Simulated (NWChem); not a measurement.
```
                  SMILES    formula       geometry optimised at
-  ---------------------  ---------  --------------------------
A         C(=O)=N[SiH2]F   CH2FNOSi         PBE-D3(BJ)/def2-SVP
B        [Be]([NH2])[Cl]    BeNH2Cl               PBE0/def2-SVP
C  O=[CH][GeH]([Cl])[Cl]  CH2Cl2GeO         PBE-D3(BJ)/def2-SVP
D            CO[SiH](O)F   CH5FO2Si  B3LYP/6-31G* (spherical d)
```

### Question
Rank by dipole moment, lowest first, as NWChem gives it at PBE0/STO-3G. Flexible species stand in one conformer each, which need not be the lowest.

### Answer
D (0.98 D), C (1.95 D), A (2.25 D), B (3.18 D)
